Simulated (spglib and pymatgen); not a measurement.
```
Ca(NiGe)2
1.0
   -2.02644     2.02644     4.98853
    2.02644    -2.02644     4.98853
    2.02644     2.02644    -4.98853
Ca Ni Ge
1 2 2
Cartesian
  0.00000   0.00000   0.00000
  0.00000   2.02644   2.49427
  2.02644   0.00000   2.49427
  0.00000   0.00000   3.67136
  0.00000   0.00000   6.30571
```

**Question.** Compute the reciprocal basis b1, b2, b3 (a_i·b_j = 2π δ_ij).

**Answer.** rows in 1/Å:
```
0.0000  1.5503  0.6298
1.5503  0.0000  0.6298
1.5503  1.5503  0.0000
```

Zone volume 3.027 Å⁻³.

**Question.** Reduce the Γ-centred 16×16×16 Monkhorst–Pack mesh by symmetry and time reversal: how many points are left?

**Answer.** 349 of 4096.

Structure: Materials Project mp-2949, relaxed with DFT. Analysis: spglib and pymatgen, 0.01 Å.
